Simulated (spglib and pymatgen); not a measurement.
Li2Mg in Cmcm

```cif
data_Li8Mg4
_chemical_formula_sum 'Li8 Mg4'
_space_group_name_H-M_alt 'Cmcm'
_space_group_IT_number 63
_space_group_name_Hall '-C 2c 2'
_cell_length_a 9.20176
_cell_length_b 5.25875
_cell_length_c 5.07080
_cell_angle_alpha 90.000
_cell_angle_beta 90.000
_cell_angle_gamma 90.000
loop_
_space_group_symop_operation_xyz
  'x, y, z'
  '-x, -y, -z'
  '-x, -y, z+1/2'
  'x, y, -z+1/2'
  'x, -y, -z'
  '-x, y, z'
  '-x, y, -z+1/2'
  'x, -y, z+1/2'
  'x+1/2, y+1/2, z'
  '-x+1/2, -y+1/2, -z'
  '-x+1/2, -y+1/2, z+1/2'
  'x+1/2, y+1/2, -z+1/2'
  'x+1/2, -y+1/2, -z'
  '-x+1/2, y+1/2, z'
  '-x+1/2, y+1/2, -z+1/2'
  'x+1/2, -y+1/2, z+1/2'
loop_
_atom_site_label
_atom_site_type_symbol
_atom_site_symmetry_multiplicity
_atom_site_Wyckoff_symbol
_atom_site_fract_x
_atom_site_fract_y
_atom_site_fract_z
_atom_site_occupancy
Li1 Li 8 g 0.16158 0.17209 0.25000 1
Mg1 Mg 4 c 0.00000 0.67114 0.25000 1
```

Question: Decompose the zone-centre vibrations into irreducible representations and say which are IR or Raman active.

Answer: Point group mmm, 6 atoms in the primitive cell, 18 modes. Γ = 3Ag + 3B1g + B2g + 2B3g + Au + 2B1u + 3B2u + 3B3u. Acoustic: B1u + B2u + B3u. IR active: B1u + 2B2u + 2B3u. Raman active: 3Ag + 3B1g + B2g + 2B3g. Silent: Au. (Labels as in phonopy's character tables, standard setting.)

Structure: Materials Project mp-1094586, relaxed with DFT. By spglib and pymatgen, symprec 0.01 Å.
